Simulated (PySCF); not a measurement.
Gas-phase reaction: Ga(CH3)2NH2 + C4H10 (n-butane) = Ga(CH3)3.NH3 + C3H6 (propylene)

Energies from PySCF, thermal terms from the rigid-rotor harmonic-oscillator model, ideal gas at 1 bar. † marks an energy on the PBE0/def2-TZVP geometry and frequencies; other levels use their own. CCSD(T) freezes the core. 6-31G* has spherical d functions here. All species are closed-shell singlets. B3LYP is the form with VWN-RPA correlation. Ga: all electrons, no relativistic terms. Adducts (Ga(CH3)3.NH3) have no counterpoise correction, and HF, PBE, BLYP, B3LYP and PBE0 lack dispersion. Ga(CH3)2NH2: computed as isolated molecules; such fragments, hydroxides, amides, oligomers or adducts are transient or little studied in the gas. CCSD(T) isn't extrapolated to the basis-set limit.

ωB97X-V/def2-TZVP† gives ΔH°(298 K) = 85 kJ.

**Question.** What do B3LYP/6-31G*, CCSD(T)/def2-SVP†, HF/6-31G* give?

**Answer.** B3LYP/6-31G*: 87 kJ; CCSD(T)/def2-SVP†: 75 kJ; HF/6-31G*: 87 kJ. For scale, ΔH°(298 K) is 85 kJ at this level, 74 kJ at ωB97M-V/def2-TZVP†, and runs from 67 to 92 kJ over the 17 levels computed.
